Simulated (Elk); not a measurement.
Input and output of a self-consistent single point for Sb (R-3m, 2 atoms in the cell) (Elk).

Method: PBE, all-electron FP-LAPW, Elk's shipped species files, default APW+lo basis (Elk).

The change in words: lattice scaled by 0.98. Reference geometry:
```
Sb
1.0
    2.15987     1.24700     3.79962
   -2.15987     1.24700     3.79962
    0.00000    -2.49400     3.79962
Sb
2
Direct
  0.26826   0.26826   0.26826
  0.73174   0.73174   0.73174
```

Reference input (self-consistent single point, DFT, PBE, all-electron FP-LAPW, Elk's shipped species files, default APW+lo basis): xctype = 20; rgkmax = 7; stype = 3; swidth = 0.00367493 Ha; ngridk = 6 6 6; rmtscf = 0.99. This run's input differs from it in these lines:

```diff
@@ -22,5 +22,5 @@
 avec
-    2.1598661012    1.2469990473    3.7996240747
-   -2.1598661012    1.2469990473    3.7996240747
-    0.0000000000   -2.4939987775    3.7996238506
+    2.1166689276    1.2220591475    3.7236320747
+   -2.1166689276    1.2220591475    3.7236320747
+    0.0000000000   -2.4441189779    3.7236318506
```

Output, abridged:

```
│ Self-consistent loop started │
│ Loop number : 1 │
 total energy                :     -12977.4537106
│ Loop number : 2 │
 total energy                :     -12977.3904361
RMS change in Kohn-Sham potential (target) :   0.1220286657     (  0.1000000000E-05)
Absolute change in total energy (target)   :   0.6327451672E-01 (  0.1000000000E-03)
│ Loop number : 3 │
 total energy                :     -12975.0363882
RMS change in Kohn-Sham potential (target) :   0.9209237676E-01 (  0.1000000000E-05)
Absolute change in total energy (target)   :    2.369866494     (  0.1000000000E-03)
│ Loop number : 4 │
   [... lines left out ...]
Absolute change in total energy (target)   :   0.1052078613E-02 (  0.1000000000E-03)
│ Loop number : 13 │
 total energy                :     -12967.4611543
RMS change in Kohn-Sham potential (target) :   0.6002149094E-07 (  0.1000000000E-05)
Absolute change in total energy (target)   :   0.2586210212E-03 (  0.1000000000E-03)
│ Loop number : 14 │
 total energy                :     -12967.4611528
RMS change in Kohn-Sham potential (target) :   0.1429019391E-07 (  0.1000000000E-05)
Absolute change in total energy (target)   :   0.6611414028E-04 (  0.1000000000E-03)
Convergence targets achieved

│ Loop number : 15 │

Energies :
 Fermi                       :     0.264399998967
 total energy                :     -12967.4611504

Density of states at Fermi energy :    7.135982872
 (states/Hartree/unit cell)

Estimated indirect band gap :   0.1320743950E-01
 from k-point      4 to k-point     32
Estimated direct band gap   :   0.1543146818E-01
 at k-point      4

Charges :
 core                        :    72.00000000
 valence                     :    30.00000000
 interstitial                :    4.097235076
 muffin-tins (core leakage)
  species :    1 (Sb)
   atom    1                 :    48.95138246     (  0.9096518836E-03)
   atom    2                 :    48.95138246     (  0.9096518836E-03)
 total in muffin-tins        :    97.90276492
 total calculated charge     :    101.9944939
 total charge                :    102.0000000
 error                       :   0.5506139511E-02

│ Self-consistent loop stopped │
```

The run converged in 15 iterations. The count includes the last loop, which Elk runs after its targets are met. Against the reference run the free energy rises by 49.9 meV/atom.

The starting cell comes from a database of computed structures (which also holds hypothetical and non-ambient phases and stackings), without a prior relaxation at this level. Its lattice was rescaled by a random factor within 2.5 % of one. For this run, on top of that: lattice scaled by 0.98. Spin-orbit coupling is off. Values depend on the basis (sphere radii, cutoffs, local orbitals), which need not be converged. The log's line on a gap gives a spacing of levels on this mesh, which the program prints for metals too.
